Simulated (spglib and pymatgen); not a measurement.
Ba$_{4}$(Sn$_{3}$Bi)$_{3}$: one structure

An unreduced description of a crystal follows.

```yaml
crystal:
  lattice:
    - [-4.60275, -16.16672, -16.41813]
    - [7.19905, 11.70861, 21.75956]
    - [-6.76617, 2.99542, 0.62675]
  atoms:
    - { symbol: Ba, position: [0.86239, 0.74193, 0.88381] }
    - { symbol: Ba, position: [0.92424, 0.93953, 0.41474] }
    - { symbol: Ba, position: [0.98610, 0.13712, 0.94566] }
    - { symbol: Ba, position: [0.31943, 0.97045, 0.11233] }
    - { symbol: Ba, position: [0.52906, 0.90860, 0.71714] }
    - { symbol: Ba, position: [0.42424, 0.18953, 0.66474] }
    - { symbol: Ba, position: [0.42424, 0.68953, 0.16474] }
    - { symbol: Ba, position: [0.92424, 0.43953, 0.91474] }
    - { symbol: Bi, position: [0.92424, 0.93953, 0.91474] }
    - { symbol: Bi, position: [0.92424, 0.43953, 0.41474] }
    - { symbol: Bi, position: [0.42424, 0.43953, 0.91474] }
    - { symbol: Bi, position: [0.42424, 0.43953, 0.41474] }
    - { symbol: Bi, position: [0.42424, 0.93953, 0.41474] }
    - { symbol: Bi, position: [0.42424, 0.93953, 0.91474] }
    - { symbol: Sn, position: [0.95570, 0.22098, 0.63328] }
    - { symbol: Sn, position: [0.77897, 0.66962, 0.34210] }
    - { symbol: Sn, position: [0.87224, 0.51216, 0.59282] }
    - { symbol: Sn, position: [0.56807, 0.95872, 0.23665] }
    - { symbol: Sn, position: [0.95570, 0.22098, 0.22765] }
    - { symbol: Sn, position: [0.89279, 0.65807, 0.60183] }
    - { symbol: Sn, position: [0.37080, 0.26144, 0.34210] }
    - { symbol: Sn, position: [0.06951, 0.20944, 0.48737] }
    - { symbol: Sn, position: [0.97625, 0.36689, 0.23665] }
    - { symbol: Sn, position: [0.48715, 0.25244, 0.19619] }
    - { symbol: Sn, position: [0.47769, 0.61761, 0.48737] }
    - { symbol: Sn, position: [0.87224, 0.51216, 0.18465] }
    - { symbol: Sn, position: [0.47769, 0.61761, 0.89555] }
    - { symbol: Sn, position: [0.37080, 0.26144, 0.93393] }
    - { symbol: Sn, position: [0.36133, 0.62662, 0.63328] }
    - { symbol: Sn, position: [0.97625, 0.36689, 0.64483] }
    - { symbol: Sn, position: [0.28041, 0.92034, 0.59282] }
    - { symbol: Sn, position: [0.89279, 0.65807, 0.19619] }
```

Q: Find the space group, the conventional cell and the occupied Wyckoff positions.

A: Hexagonal, point group 6/mmm, Pearson symbol hP32; the primitive cell holds 32 atoms. Sites, in one of the equivalent choices of origin:

Space group P6₃/mmc (No. 194); a = 7.4261 Å, b = 7.4261 Å, c = 22.2925 Å, α = 90.00°, β = 90.00°, γ = 120.00°

```
atom  site  symmetry       x       y       z
----  ----  --------  ------  ------  ------
Ba      4f       3m.  0.3333  0.6667  0.1357
Ba      2a      -3m.  0.0000  0.0000  0.0000
Ba      2b      -6m2  0.0000  0.0000  0.2500
Sn     12k       .m.  0.3946  0.1973  0.1246
Sn      6h       mm2  0.5315  0.0629  0.2500
Bi      6g     .2/m.  0.5000  0.5000  0.5000
```

Structure: Materials Project mp-1214568, relaxed with DFT. By spglib and pymatgen, symprec 0.01 Å.
